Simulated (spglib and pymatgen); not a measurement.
**Nd(FeSb₃)₄ in Im-3**

Space group Im-3 (No. 204); a = b = c = 9.1344 Å, α = β = γ = 90.00°

```csv
atom,site,symmetry,x,y,z
Nd,2a,m-3.,0.0000,0.0000,0.0000
Fe,8c,.-3.,0.2500,0.2500,0.2500
Sb,24g,m..,0.0000,0.3348,0.1621
```

Task: Expand the sites to the full conventional cell.

Result: 34 atoms, in fractional coordinates:

| atom | x | y | z |
|---|---|---|---|
| Nd | 0.0000 | 0.0000 | 0.0000 |
| Nd | 0.5000 | 0.5000 | 0.5000 |
| Fe | 0.2500 | 0.2500 | 0.2500 |
| Fe | 0.2500 | 0.2500 | 0.7500 |
| Fe | 0.2500 | 0.7500 | 0.2500 |
| Fe | 0.2500 | 0.7500 | 0.7500 |
| Fe | 0.7500 | 0.2500 | 0.2500 |
| Fe | 0.7500 | 0.2500 | 0.7500 |
| Fe | 0.7500 | 0.7500 | 0.2500 |
| Fe | 0.7500 | 0.7500 | 0.7500 |
| Sb | 0.0000 | 0.3348 | 0.1621 |
| Sb | 0.0000 | 0.3348 | 0.8379 |
| Sb | 0.0000 | 0.6652 | 0.1621 |
| Sb | 0.0000 | 0.6652 | 0.8379 |
| Sb | 0.1621 | 0.0000 | 0.3348 |
| Sb | 0.1621 | 0.0000 | 0.6652 |
| Sb | 0.1652 | 0.3379 | 0.5000 |
| Sb | 0.1652 | 0.6621 | 0.5000 |
| Sb | 0.3348 | 0.1621 | 0.0000 |
| Sb | 0.3348 | 0.8379 | 0.0000 |
| Sb | 0.3379 | 0.5000 | 0.1652 |
| Sb | 0.3379 | 0.5000 | 0.8348 |
| Sb | 0.5000 | 0.1652 | 0.3379 |
| Sb | 0.5000 | 0.1652 | 0.6621 |
| Sb | 0.5000 | 0.8348 | 0.3379 |
| Sb | 0.5000 | 0.8348 | 0.6621 |
| Sb | 0.6621 | 0.5000 | 0.1652 |
| Sb | 0.6621 | 0.5000 | 0.8348 |
| Sb | 0.6652 | 0.1621 | 0.0000 |
| Sb | 0.6652 | 0.8379 | 0.0000 |
| Sb | 0.8348 | 0.3379 | 0.5000 |
| Sb | 0.8348 | 0.6621 | 0.5000 |
| Sb | 0.8379 | 0.0000 | 0.3348 |
| Sb | 0.8379 | 0.0000 | 0.6652 |

Structure: Materials Project mp-15026, relaxed with DFT. By spglib and pymatgen, symprec 0.01 Å.
